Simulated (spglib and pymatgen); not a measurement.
Space group Pmmn, origin choice 1 (No. 59); a = 4.071 Å, b = 10.912 Å, c = 3.728 Å, α = β = γ = 90.00°

```
atom  site  symmetry       x       y       z
----  ----  --------  ------  ------  ------
Sr      2a       mm2  0.0000  0.0000  0.3666
Cu      4e       m..  0.0000  0.3350  0.1048
O       4e       m..  0.5000  0.3266  0.0849
O       2b       mm2  0.0000  0.5000  0.2704
```

In the conventional cell, repeated periodically, the O atom at (0.0000, 0.5000, 0.2704) of the first cell is replaced by Sc; no atom relaxes.

**Question.** What space group results, and how do the sites split?

**Answer.** Orthorhombic, point group mm2 (order 4, from 8), Pearson symbol oP12. (No energy is implied.) Sites in one of the equivalent settings:

Space group Pmm2 (No. 25); a = 4.0713 Å, b = 10.9120 Å, c = 3.7277 Å, α = β = γ = 90.00°

```
atom  site  symmetry       x       y       z
----  ----  --------  ------  ------  ------
Sr      1a       mm2  0.0000  0.0000  0.3666
Sr      1d       mm2  0.5000  0.5000  0.6334
Cu      2h       m..  0.5000  0.1650  0.8952
Cu      2g       m..  0.0000  0.3350  0.1048
O       2g       m..  0.0000  0.1735  0.9151
O       2h       m..  0.5000  0.3266  0.0849
O       1c       mm2  0.5000  0.0000  0.7296
Sc      1b       mm2  0.0000  0.5000  0.2704
```

Coordinates from mp-753181 of the Materials Project (computed, not measured). Analysis: spglib and pymatgen, 0.01 Å.
